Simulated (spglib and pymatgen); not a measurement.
```cif
data_Mo3Si2V3
_chemical_formula_sum 'V3 Si2 Mo3'
_space_group_name_H-M_alt 'P 1'
_space_group_IT_number 1
_cell_length_a 4.78066
_cell_length_b 4.78066
_cell_length_c 4.78066
_cell_angle_alpha 90.016
_cell_angle_beta 90.016
_cell_angle_gamma 90.016
loop_
_space_group_symop_operation_xyz
  'x, y, z'
loop_
_atom_site_label
_atom_site_type_symbol
_atom_site_fract_x
_atom_site_fract_y
_atom_site_fract_z
_atom_site_occupancy
V1 V 0.74874 0.00000 0.25126 1
V2 V 0.25126 0.74874 0.00000 1
V3 V 0.00000 0.25126 0.74874 1
Si1 Si 0.24323 0.24323 0.24323 1
Si2 Si 0.75677 0.75677 0.75677 1
Mo1 Mo 0.74950 0.50000 0.25050 1
Mo2 Mo 0.25050 0.74950 0.50000 1
Mo3 Mo 0.50000 0.25050 0.74950 1
```

### Question
Reduce this cell to its standard setting and name the space group.

### Answer
Trigonal, point group 32, Pearson symbol hR8; the primitive cell holds 8 atoms. Sites, in one of the equivalent choices of origin:

Space group R32, hexagonal axes (No. 155); a = b = 6.7618 Å, c = 8.2780 Å, α = β = 90.00°, γ = 120.00°

```csv
atom,site,symmetry,x,y,z
V,9d,.2,0.0000,0.2513,0.0000
Si,6c,3.,0.0000,0.0000,0.2432
Mo,9e,.2,0.2495,0.2495,0.5000
```

The structure is the DFT-relaxed one (GGA, GGA+U or r2SCAN) of Materials Project entry mp-1216468. By spglib and pymatgen, symprec 0.01 Å.
